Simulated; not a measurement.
Ge, cell Ge64, first heated far above this temperature, then brought to it [in the run: it was liquid; mean temperature 1222 K (target 1210 K); density 5.07 g/cm³; one k-point, which a denser mesh shifts by 0.2 GPa in pressure and 0.10 eV/Å in forces].  Bonds are counted up to Ge-Ge 3.66 Å.

Question: What distribution of Ge-Ge-Ge angles does PBE give?

Answer: mean 98°, standard deviation 33°.
```tsv
angle (°)	p (1/°)
1.5	0.0000
4.5	0.0000
7.5	0.0000
10.5	0.0000
13.5	0.0000
16.5	0.0000
19.5	0.0000
22.5	0.0000
25.5	0.0000
28.5	0.0000
31.5	0.0000
34.5	0.0000
37.5	0.0001
40.5	0.0010
43.5	0.0040
46.5	0.0075
49.5	0.0101
52.5	0.0109
55.5	0.0112
58.5	0.0104
61.5	0.0099
64.5	0.0094
67.5	0.0089
70.5	0.0091
73.5	0.0089
76.5	0.0090
79.5	0.0094
82.5	0.0095
85.5	0.0098
88.5	0.0099
91.5	0.0098
94.5	0.0100
97.5	0.0099
100.5	0.0098
103.5	0.0095
106.5	0.0094
109.5	0.0092
112.5	0.0089
115.5	0.0085
118.5	0.0083
121.5	0.0079
124.5	0.0076
127.5	0.0073
130.5	0.0073
133.5	0.0069
136.5	0.0064
139.5	0.0062
142.5	0.0058
145.5	0.0056
148.5	0.0051
151.5	0.0047
154.5	0.0042
157.5	0.0037
160.5	0.0032
163.5	0.0027
166.5	0.0023
169.5	0.0018
172.5	0.0014
175.5	0.0008
178.5	0.0002
```
